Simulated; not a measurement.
# Se on Ni(100): change of the work function, part 2 of 4

Wanted: Δφ(θ) for Se/Ni(100), starting from the hollow site.

Plane-wave DFT, PBE, built-in PAW.

So far, work function, upper face (eV): step 2 (the clean slab) 4.88.

**3. The covered slab, k-mesh 4×4×1, coverage 0.111 ML**

System of this step: Se/Ni(100). The cell holds 37 atoms: 36 Ni and 1 Se. Its edges and angles: a = 7.467 Å, b = 7.467 Å, c = 25.030 Å, α = 90.0°, β = 90.0°, γ = 90.0°. Vacuum lies along c.

The clean slab as it ended is repeated in the plane and the adsorbate is set on one face; the cell's size fixes the coverage, and the k-mesh shrinks with it to keep the sampling density about even. Adsorbate and upper layers relax, since the dipole depends on the height.

input.yaml

```yaml
crystal:
  lattice:
    - [7.4670476094, 0.0, 0.0]
    - [0.0, 7.4670476094, 0.0]
    - [0.0, 0.0, 25.0296601346]
  atoms:
    - { symbol: Ni, position: [0.1666666667, 0.1666666667, 0.3595734002], spin: 0.76 }
    - { symbol: Ni, position: [0.0, 0.0, 0.4298899762], spin: 0.69 }
    - { symbol: Ni, position: [0.1666666667, 0.1666666667, 0.5010914611], spin: 0.7 }
    - { symbol: Ni, position: [0.0, 0.0, 0.5687500961], spin: 0.76 }
    - { symbol: Ni, position: [0.1666666667, 0.5, 0.3595734002], spin: 0.76 }
    - { symbol: Ni, position: [0.0, 0.3333333333, 0.4298899762], spin: 0.69 }
    - { symbol: Ni, position: [0.1666666667, 0.5, 0.5010914611], spin: 0.7 }
    - { symbol: Ni, position: [0.0, 0.3333333333, 0.5687500961], spin: 0.76 }
    - { symbol: Ni, position: [0.1666666667, 0.8333333333, 0.3595734002], spin: 0.76 }
    - { symbol: Ni, position: [0.0, 0.6666666667, 0.4298899762], spin: 0.69 }
    - { symbol: Ni, position: [0.1666666667, 0.8333333333, 0.5010914611], spin: 0.7 }
    - { symbol: Ni, position: [0.0, 0.6666666667, 0.5687500961], spin: 0.76 }
    - { symbol: Ni, position: [0.5, 0.1666666667, 0.3595734002], spin: 0.76 }
    - { symbol: Ni, position: [0.3333333333, 0.0, 0.4298899762], spin: 0.69 }
    - { symbol: Ni, position: [0.5, 0.1666666667, 0.5010914611], spin: 0.7 }
    - { symbol: Ni, position: [0.3333333333, 0.0, 0.5687500961], spin: 0.76 }
    - { symbol: Ni, position: [0.5, 0.5, 0.3595734002], spin: 0.76 }
    - { symbol: Ni, position: [0.3333333333, 0.3333333333, 0.4298899762], spin: 0.69 }
    - { symbol: Ni, position: [0.5, 0.5, 0.5010914611], spin: 0.7 }
    - { symbol: Ni, position: [0.3333333333, 0.3333333333, 0.5687500961], spin: 0.76 }
    - { symbol: Ni, position: [0.5, 0.8333333333, 0.3595734002], spin: 0.76 }
    - { symbol: Ni, position: [0.3333333333, 0.6666666667, 0.4298899762], spin: 0.69 }
    - { symbol: Ni, position: [0.5, 0.8333333333, 0.5010914611], spin: 0.7 }
    - { symbol: Ni, position: [0.3333333333, 0.6666666667, 0.5687500961], spin: 0.76 }
    - { symbol: Ni, position: [0.8333333333, 0.1666666667, 0.3595734002], spin: 0.76 }
    - { symbol: Ni, position: [0.6666666667, 0.0, 0.4298899762], spin: 0.69 }
    - { symbol: Ni, position: [0.8333333333, 0.1666666667, 0.5010914611], spin: 0.7 }
    - { symbol: Ni, position: [0.6666666667, 0.0, 0.5687500961], spin: 0.76 }
    - { symbol: Ni, position: [0.8333333333, 0.5, 0.3595734002], spin: 0.76 }
    - { symbol: Ni, position: [0.6666666667, 0.3333333333, 0.4298899762], spin: 0.69 }
    - { symbol: Ni, position: [0.8333333333, 0.5, 0.5010914611], spin: 0.7 }
    - { symbol: Ni, position: [0.6666666667, 0.3333333333, 0.5687500961], spin: 0.76 }
    - { symbol: Ni, position: [0.8333333333, 0.8333333333, 0.3595734002], spin: 0.76 }
    - { symbol: Ni, position: [0.6666666667, 0.6666666667, 0.4298899762], spin: 0.69 }
    - { symbol: Ni, position: [0.8333333333, 0.8333333333, 0.5010914611], spin: 0.7 }
    - { symbol: Ni, position: [0.6666666667, 0.6666666667, 0.5687500961], spin: 0.76 }
    - { symbol: Se, position: [0.1666666667, 0.1666666667, 0.6404265998] }
magnetization:
  spin_polarized: true
kpoints:
  mp_grid: { grid: [4, 4, 1] }
hamiltonian:
  xc: pbe
scf:
  occupations: { method: fermi_dirac, width: 0.1 }
  convergence: { dr2_threshold: 1.0e-08 }
efield:
  axis: 3
  dipole_correction: true
  ramp_position: 0.97
  ramp_width: 0.06
relax:
  f_tol: 0.02
  max_steps: 60
  constraints:
    - { sites: [0, 1, 4, 5, 8, 9, 12, 13, 16, 17, 20, 21, 24, 25, 28, 29, 32, 33] }
output:
  write_potential: true
  write_density: true
  volumetric_format: npy
```

Command:

```sh
dft run input.yaml --threads 4 --pin off --max-ram 16384MiB --backend cpu --events-out ev --progress --plain --runs-dir out
```

Numbers of over 12 decimals in the logs are rounded to 6 here.

The log of the run:

```text
[...]
Crystal: 37 atoms, lattice volume = 1395.574 Å³
Basis set: ecut = 420 eV, 27315 PW (Γ), exchange–correlation on 100×100×360 points (8 copies of the dense FFT grid, shifted against one another)
Bands: 415, of which v1, the nominal top of the filled ones, is band 332 counted from 1 (331 counted from 0)
Symmetry: 8 space group operations
k-points: 6 of 16
[...]
Starting moments: Σ|m| = 26.19 μB on 36 of 37 sites
[...]
SCF iter   1: F=—  HF=-215650.770899 eV  |F-HF|=—  |Δ(HF+E_count)|=         —  Δρ=2.18e-2 (↑1.33e-2 ↓2.18e-2)  dr2=3.85e1  dr2_m=1.91e0  M=27.263 μB ∫|m|=28.462 μB  β_m=1.00  ethr=3.10e-3  p=-0.000 e·Å  D=-1.69e-6 V/Å  ΔV_dip=0.00 eV  dr2_dipole=2.65e-1  V_vac-E_F(+/−)=7.08/7.08 eV  ⟨swp⟩=9.9  Hψ=24215  notcnv=0  defer=471
[...]
SCF iter  18: F=-215686.640468 eV  HF=-215686.640468 eV  |F-HF|=2.50e-9  |Δ(HF+E_count)|=   1.80e-9  Δρ=3.90e-7 (↑2.05e-7 ↓3.90e-7)  dr2=3.66e-9  dr2_m=2.45e-10  M=24.326 μB ∫|m|=27.582 μB  ethr=1.51e-12  p=-0.025 e·Å  D=-3.23e-3 V/Å  ΔV_dip=0.08 eV  dr2_dipole=6.20e-11  V_vac-E_F(+/−)=4.97/4.89 eV  ⟨swp⟩=6.5  Hψ=33135  notcnv=0
SCF 1 converged in 18 iterations: F = -215686.640468 eV  dr2 = 3.66e-9
[...]
relax step   1: F+E_penalty+E_count = -215686.64046787 eV  Δ(F+E_penalty+E_count) = +0.000e0 eV  max|allowed force component| = 2.042e0 eV/Å  Δτ_max = 0.0000 Å  (18 SCF iters, accepted)
[...]
SCF iter  14: F=-215686.913437 eV  HF=-215686.913437 eV  |F-HF|=2.27e-9  |Δ(HF+E_count)|=   3.07e-8  Δρ=4.93e-7 (↑1.51e-7 ↓4.93e-7)  dr2=8.55e-9  dr2_m=5.96e-10  M=23.905 μB ∫|m|=27.112 μB  ethr=1.05e-12  p=-0.004 e·Å  D=-5.64e-4 V/Å  ΔV_dip=0.01 eV  dr2_dipole=1.38e-9  V_vac-E_F(+/−)=4.90/4.89 eV  ⟨swp⟩=6.5  Hψ=27779  notcnv=0
SCF 2 converged in 14 iterations: F = -215686.913437 eV  dr2 = 8.55e-9
[...]
relax step   2: F+E_penalty+E_count = -215686.91343670 eV  Δ(F+E_penalty+E_count) = -2.730e-1 eV  max|allowed force component| = 8.818e-1 eV/Å  Δτ_max = 0.1589 Å  (14 SCF iters, accepted)
SCF iter   1: F=—  HF=-215686.997844 eV  |F-HF|=—  |Δ(HF+E_count)|=         —  Δρ=1.55e-3 (↑1.49e-3 ↓1.55e-3)  dr2=3.94e-2  dr2_m=1.80e-2  M=23.639 μB ∫|m|=26.849 μB  β_m=1.00  ethr=6.25e-5  p=-0.004 e·Å  D=-5.63e-4 V/Å  ΔV_dip=0.01 eV  dr2_dipole=1.41e-3  V_vac-E_F(+/−)=4.90/4.88 eV  ⟨swp⟩=5.9  Hψ=14456  notcnv=0  defer=534
[...]
SCF iter  16: F=-215686.990935 eV  HF=-215686.990935 eV  |F-HF|=2.47e-9  |Δ(HF+E_count)|=   1.28e-9  Δρ=2.66e-7 (↑1.27e-7 ↓2.66e-7)  dr2=1.46e-9  dr2_m=1.30e-10  M=23.565 μB ∫|m|=26.740 μB  ethr=1.00e-12  p=0.002 e·Å  D=2.34e-4 V/Å  ΔV_dip=-0.01 eV  dr2_dipole=2.51e-13  V_vac-E_F(+/−)=4.88/4.89 eV  ⟨swp⟩=6.2  Hψ=27681  notcnv=0
SCF 3 converged in 16 iterations: F = -215686.990935 eV  dr2 = 1.46e-9
[...]
relax step   3: F+E_penalty+E_count = -215686.99093519 eV  Δ(F+E_penalty+E_count) = -7.750e-2 eV  max|allowed force component| = 1.379e-1 eV/Å  Δτ_max = 0.0958 Å  (16 SCF iters, accepted)
[...]
relax step   4: F+E_penalty+E_count = -215686.99630741 eV  Δ(F+E_penalty+E_count) = -5.372e-3 eV  max|allowed force component| = 2.636e-2 eV/Å  Δτ_max = 0.0173 Å  (15 SCF iters, accepted)
SCF iter   1: F=—  HF=-215686.998205 eV  |F-HF|=—  |Δ(HF+E_count)|=         —  Δρ=1.16e-4 (↑1.01e-4 ↓1.16e-4)  dr2=2.60e-4  dr2_m=6.49e-5  M=23.577 μB ∫|m|=26.753 μB  β_m=1.00  ethr=1.25e-6  p=-0.001 e·Å  D=-1.69e-4 V/Å  ΔV_dip=0.00 eV  dr2_dipole=3.92e-6  V_vac-E_F(+/−)=4.89/4.89 eV  ⟨swp⟩=3.7  Hψ=9278  notcnv=0  defer=562
[...]
SCF iter  10: F=-215686.996663 eV  HF=-215686.996663 eV  |F-HF|=5.12e-9  |Δ(HF+E_count)|=   5.21e-9  Δρ=5.45e-7 (↑1.88e-7 ↓5.45e-7)  dr2=5.42e-9  dr2_m=5.22e-10  M=23.574 μB ∫|m|=26.750 μB  ethr=1.00e-12  p=-0.002 e·Å  D=-2.01e-4 V/Å  ΔV_dip=0.01 eV  dr2_dipole=1.29e-10  V_vac-E_F(+/−)=4.89/4.89 eV  ⟨swp⟩=6.1  Hψ=32702  notcnv=0
SCF 5 converged in 10 iterations: F = -215686.996663 eV  dr2 = 5.42e-9
[...]
relax step   5: F+E_penalty+E_count = -215686.99666275 eV  Δ(F+E_penalty+E_count) = -3.553e-4 eV  max|allowed force component| = 9.203e-3 eV/Å  Δτ_max = 0.0030 Å  (10 SCF iters, accepted)
NSCF: frozen V_eff on 6 k-points
the search or the solves at the SCF's close seem to have found levels that the self-consistency loop had missed (the run counts 4). By its estimate they hold under 1e-12 electrons; where the run keeps them, the occupations were computed again with them
[...]
SCF converged after 10 iterations
Magnetization: 23.5743 μB (343.7872 up, 320.2128 down)
Absolute magnetization: 26.7730 μB (∫|ρ↑−ρ↓|, with the PAW one-centre terms)
[...]
Per-site moments (μB) at R_I (Å): [(0.765502, 1.026719), (0.701055, 1.026446), (0.736437, 1.024135), (0.501923, 0.964053), (0.756781, 1.026719), (0.701055, 1.026446), (0.703603, 1.007082), (0.501923, 0.964053), (0.756781, 1.026719), (0.682110, 1.026719), (0.703603, 1.007082), (0.737600, 1.005018), (0.756781, 1.026719), (0.701055, 1.026446), (0.703603, 1.007082), (0.501923, 0.964053), (0.763239, 1.026719), (0.701055,  [...]
Free energy (F): -215686.996663 eV
[...]
Internal energy: -215684.858986 eV  (E = F + TS)
E sigma→0 (E₀):  -215685.927824 eV
Entropy (-TS):   -2.137677 eV (-57.775 meV/atom)
Fermi energy:    1.862825 eV
Dipole field:    D = -0.000207 V/Å  (p = -0.001598 e·Å, saw-weighted, corrected)
Work function:   Φ+ = 4.8919 eV   Φ− = 4.8867 eV
[...]
--- Forces (eV/Å), atoms counted from 1 ---
  atom   1  Ni     0.00000000     0.00000000     0.31508915
  atom   2  Ni    -0.00344302    -0.00344302    -0.33221961
  atom   3  Ni     0.00000000     0.00000000     0.00920259
  atom   4  Ni    -0.00053200    -0.00053200    -0.00034867
  atom   5  Ni     0.00000000     0.00138721     0.32303583
  atom   6  Ni    -0.00344302     0.00344302    -0.33221961
  atom   7  Ni     0.00000000    -0.00329119     0.00041386
  atom   8  Ni    -0.00053200     0.00053200    -0.00034867
  atom   9  Ni     0.00000000    -0.00138721     0.32303583
  atom  10  Ni    -0.01864333     0.00000000    -0.29169658
  atom  11  Ni     0.00000000     0.00329119     0.00041386
  atom  12  Ni     0.00088369     0.00000000    -0.00213215
  atom  13  Ni     0.00138721     0.00000000     0.32303583
  atom  14  Ni     0.00344302    -0.00344302    -0.33221961
  atom  15  Ni    -0.00329119     0.00000000     0.00041386
  atom  16  Ni     0.00053200    -0.00053200    -0.00034867
  atom  17  Ni    -0.00248586    -0.00248586     0.33967830
  atom  18  Ni     0.00344302     0.00344302    -0.33221961
  atom  19  Ni     0.00119742     0.00119742     0.00174334
  atom  20  Ni     0.00053200     0.00053200    -0.00034867
  atom  21  Ni    -0.00248586     0.00248586     0.33967830
  atom  22  Ni     0.01864333     0.00000000    -0.29169658
  atom  23  Ni     0.00119742    -0.00119742     0.00174334
  atom  24  Ni    -0.00088369     0.00000000    -0.00213215
  atom  25  Ni    -0.00138721     0.00000000     0.32303583
  atom  26  Ni    -0.00000000    -0.01864333    -0.29169658
  atom  27  Ni     0.00329119     0.00000000     0.00041386
  atom  28  Ni     0.00000000     0.00088369    -0.00213215
  atom  29  Ni     0.00248586    -0.00248586     0.33967830
  atom  30  Ni    -0.00000000     0.01864333    -0.29169658
  atom  31  Ni    -0.00119742     0.00119742     0.00174334
  atom  32  Ni     0.00000000    -0.00088369    -0.00213215
  atom  33  Ni     0.00248586     0.00248586     0.33967830
  atom  34  Ni    -0.00000000     0.00000000    -0.47786196
  atom  35  Ni    -0.00119742    -0.00119742     0.00174334
  atom  36  Ni    -0.00000000     0.00000000    -0.00327300
  atom  37  Se     0.00000000     0.00000000     0.00295994
  max |Σ_I F_I| component: 1.40e-5 eV/Å
--- Band table (eV; the first three rows and the last of 12) ---
  k-point 0 ↑: bands = [... 328 lower, 1.1899, 1.2020, 1.2020, 1.2079, 1.2484, 1.2643, 1.2931, 1.2996, ... 79 higher]
  k-point 1 ↑: bands = [... 328 lower, 1.2144, 1.2306, 1.2479, 1.2665, 1.2681, 1.2716, 1.2791, 1.2812, ... 79 higher]
  k-point 2 ↑: bands = [... 328 lower, 1.2186, 1.2308, 1.2492, 1.2526, 1.2729, 1.2740, 1.3245, 1.3361, ... 79 higher]
  k-point 5 ↓: bands = [... 328 lower, 2.0521, 2.0636, 2.0982, 2.0982, 2.1573, 2.1685, 2.2431, 2.2563, ... 79 higher]
--- Relaxed structure (5 steps of the walk, 5 accepted, 0 SCFs on fresh bases) ---
  F+E_penalty+E_count = -215686.99666275 eV   max|allowed force component| = 9.203e-3 eV/Å
  atoms:
    - { symbol: Ni, position: [0.166667, 0.166667, 0.359573] }
    - { symbol: Ni, position: [1.6666659794015235e-11, 1.6666659794015235e-11, 0.429890] }
    - { symbol: Ni, position: [0.166667, 0.166667, 0.500169] }
    - { symbol: Ni, position: [-0.00369662, -0.00369662, 0.571028] }
    - { symbol: Ni, position: [0.166667, 0.500000, 0.359573] }
    - { symbol: Ni, position: [1.6666659794015235e-11, 0.333333, 0.429890] }
    - { symbol: Ni, position: [0.166667, 0.499150, 0.500955] }
    - { symbol: Ni, position: [-0.00369662, 0.337030, 0.571028] }
    - { symbol: Ni, position: [0.166667, 0.833333, 0.359573] }
    - { symbol: Ni, position: [1.6666659794015235e-11, 0.666667, 0.429890] }
    - { symbol: Ni, position: [0.166667, 0.834183, 0.500955] }
    - { symbol: Ni, position: [-0.000491206, 0.666667, 0.568260] }
    - { symbol: Ni, position: [0.500000, 0.166667, 0.359573] }
    - { symbol: Ni, position: [0.333333, 1.6666659794015235e-11, 0.429890] }
    - { symbol: Ni, position: [0.499150, 0.166667, 0.500955] }
    - { symbol: Ni, position: [0.337030, -0.00369662, 0.571028] }
    - { symbol: Ni, position: [0.500000, 0.500000, 0.359573] }
    - { symbol: Ni, position: [0.333333, 0.333333, 0.429890] }
    - { symbol: Ni, position: [0.499679, 0.499679, 0.500841] }
    - { symbol: Ni, position: [0.337030, 0.337030, 0.571028] }
    - { symbol: Ni, position: [0.500000, 0.833333, 0.359573] }
    - { symbol: Ni, position: [0.333333, 0.666667, 0.429890] }
    - { symbol: Ni, position: [0.499679, 0.833654, 0.500841] }
    - { symbol: Ni, position: [0.333825, 0.666667, 0.568260] }
    - { symbol: Ni, position: [0.833333, 0.166667, 0.359573] }
    - { symbol: Ni, position: [0.666667, 1.6666659794015235e-11, 0.429890] }
    - { symbol: Ni, position: [0.834183, 0.166667, 0.500955] }
    - { symbol: Ni, position: [0.666667, -0.000491206, 0.568260] }
    - { symbol: Ni, position: [0.833333, 0.500000, 0.359573] }
    - { symbol: Ni, position: [0.666667, 0.333333, 0.429890] }
    - { symbol: Ni, position: [0.833654, 0.499679, 0.500841] }
    - { symbol: Ni, position: [0.666667, 0.333825, 0.568260] }
    - { symbol: Ni, position: [0.833333, 0.833333, 0.359573] }
    - { symbol: Ni, position: [0.666667, 0.666667, 0.429890] }
    - { symbol: Ni, position: [0.833654, 0.833654, 0.500841] }
    - { symbol: Ni, position: [0.666667, 0.666667, 0.568359] }
    - { symbol: Se, position: [0.166667, 0.166667, 0.630630] }
```

Wall time 52 min (4 threads of Arm Neoverse V1, shared host); peak memory 12 GiB.

Step by step:

| step | energy less that of the first step (eV) | largest force component (eV/Å) |
| --- | --- | --- |
| 1 | 0.0000 | 2.0418 |
| 2 | -0.2730 | 0.8818 |
| 3 | -0.3505 | 0.1379 |
| 4 | -0.3558 | 0.0264 |
| 5 | -0.3562 | 0.0092 |

The run keeps the 8 symmetry operations that it works with, so distortions that break them were not tested.

The atoms that moved most (Å):

| atom | dx | dy | dz | length |
| --- | --- | --- | --- | --- |
| Se37 | 0.000 | 0.000 | -0.245 | 0.245 |
| Ni4 | -0.028 | -0.028 | 0.057 | 0.069 |
| Ni16 | 0.028 | -0.028 | 0.057 | 0.069 |
| Ni8 | -0.028 | 0.028 | 0.057 | 0.069 |
| Ni20 | 0.028 | 0.028 | 0.057 | 0.069 |
| Ni3 | 0.000 | 0.000 | -0.023 | 0.023 |
| Ni28 | 0.000 | -0.004 | -0.012 | 0.013 |
| Ni12 | -0.004 | 0.000 | -0.012 | 0.013 |

Final coordinates:

```cif
data_structure
_symmetry_space_group_name_H-M 'P 1'
_symmetry_Int_Tables_number 1
_cell_length_a 7.4670
_cell_length_b 7.4670
_cell_length_c 25.0297
_cell_angle_alpha 90.000
_cell_angle_beta 90.000
_cell_angle_gamma 90.000
_cell_volume 1395.57
loop_
_atom_site_label
_atom_site_type_symbol
_atom_site_fract_x
_atom_site_fract_y
_atom_site_fract_z
_atom_site_occupancy
Ni1 Ni 0.16667 0.16667 0.35957 1
Ni2 Ni 0.00000 0.00000 0.42989 1
Ni3 Ni 0.16667 0.16667 0.50017 1
Ni4 Ni 0.99630 0.99630 0.57103 1
Ni5 Ni 0.16667 0.50000 0.35957 1
Ni6 Ni 0.00000 0.33333 0.42989 1
Ni7 Ni 0.16667 0.49915 0.50096 1
Ni8 Ni 0.99630 0.33703 0.57103 1
Ni9 Ni 0.16667 0.83333 0.35957 1
Ni10 Ni 0.00000 0.66667 0.42989 1
Ni11 Ni 0.16667 0.83418 0.50096 1
Ni12 Ni 0.99951 0.66667 0.56826 1
Ni13 Ni 0.50000 0.16667 0.35957 1
Ni14 Ni 0.33333 0.00000 0.42989 1
Ni15 Ni 0.49915 0.16667 0.50096 1
Ni16 Ni 0.33703 0.99630 0.57103 1
Ni17 Ni 0.50000 0.50000 0.35957 1
Ni18 Ni 0.33333 0.33333 0.42989 1
Ni19 Ni 0.49968 0.49968 0.50084 1
Ni20 Ni 0.33703 0.33703 0.57103 1
Ni21 Ni 0.50000 0.83333 0.35957 1
Ni22 Ni 0.33333 0.66667 0.42989 1
Ni23 Ni 0.49968 0.83365 0.50084 1
Ni24 Ni 0.33382 0.66667 0.56826 1
Ni25 Ni 0.83333 0.16667 0.35957 1
Ni26 Ni 0.66667 0.00000 0.42989 1
Ni27 Ni 0.83418 0.16667 0.50096 1
Ni28 Ni 0.66667 0.99951 0.56826 1
Ni29 Ni 0.83333 0.50000 0.35957 1
Ni30 Ni 0.66667 0.33333 0.42989 1
Ni31 Ni 0.83365 0.49968 0.50084 1
Ni32 Ni 0.66667 0.33382 0.56826 1
Ni33 Ni 0.83333 0.83333 0.35957 1
Ni34 Ni 0.66667 0.66667 0.42989 1
Ni35 Ni 0.83365 0.83365 0.50084 1
Ni36 Ni 0.66667 0.66667 0.56836 1
Se37 Se 0.16667 0.16667 0.63063 1
```

Numbers from this step:

```yaml
energy_at_zero_smearing: -215685.9278 eV
total_moment: 23.57 μB
work_function_upper_face: 4.892 eV
dipole_along_the_normal: -0.001598 e·Å
```

Running mean over 1.76 Å of the planar mean; the ramp of the sawtooth is left out. The electron's electrostatic potential energy less the Fermi level by z:

| z (Å) | electron's electrostatic potential energy less the Fermi level (eV) |
| --- | --- |
| 4 | 4.89 |
| 5 | 4.88 |
| 6 | 4.85 |
| 7 | 4.38 |
| 8 | -1.71 |
| 9 | -9.86 |
| 10 | -10.3 |
| 11 | -10.3 |
| 12 | -10.3 |
| 13 | -10.7 |
| 14 | -10.4 |
| 15 | -5.55 |
| 16 | 2.74 |
| 17 | 4.34 |
| 18 | 4.86 |
| 19 | 4.89 |
| 20 | 4.89 |
| 21 | 4.89 |

Site moment by element, in μB:

| element | atoms | mean | spread (r.m.s.) | least | largest |
| --- | --- | --- | --- | --- | --- |
| Ni | 36 | 0.692 | 0.077 | 0.502 | 0.766 |
| Se | 1 | 0.026 | 0.000 | 0.026 | 0.026 |

The atoms farthest from the mean of their element:

| atom | x, y, z (Å) | site moment (μB) |
| --- | --- | --- |
| Ni8 | -0.03, 2.52, 14.29 | 0.502 |
| Ni4 | -0.03, -0.03, 14.29 | 0.502 |
| Ni20 | 2.52, 2.52, 14.29 | 0.502 |
| Ni16 | 2.52, -0.03, 14.29 | 0.502 |
| Ni1 | 1.24, 1.24, 9.00 | 0.766 |
| Ni36 | 4.98, 4.98, 14.23 | 0.765 |
| Ni29 | 6.22, 3.73, 9.00 | 0.763 |
| Ni21 | 3.73, 6.22, 9.00 | 0.763 |

The relaxation took 5 steps and lowered the energy by 0.36 eV; the largest force on the free atoms ends at 0.0092 eV/Å.

The covered face has 4.89 eV, +0.01 eV against the clean one; the bare back face has moved by +0.00 eV, a measure of how thin the slab is.

(Part 2 of 4 ends here.)

[Logs are printed without paths, hosts, clocks, repeated set-up lines and the standing remarks that a program may print on its own settings, such as how far it seeks lower states.]

[Hosts, paths, dates, database ids (printed as entryN), source tags and the programs' standing remarks are cut or masked in the printed files.]

[Maps of the electrostatic potential energy from the program leave out the sawtooth potential of an applied field or a dipole correction, so their vacuum need not be flat; planar profiles and work functions include it.]
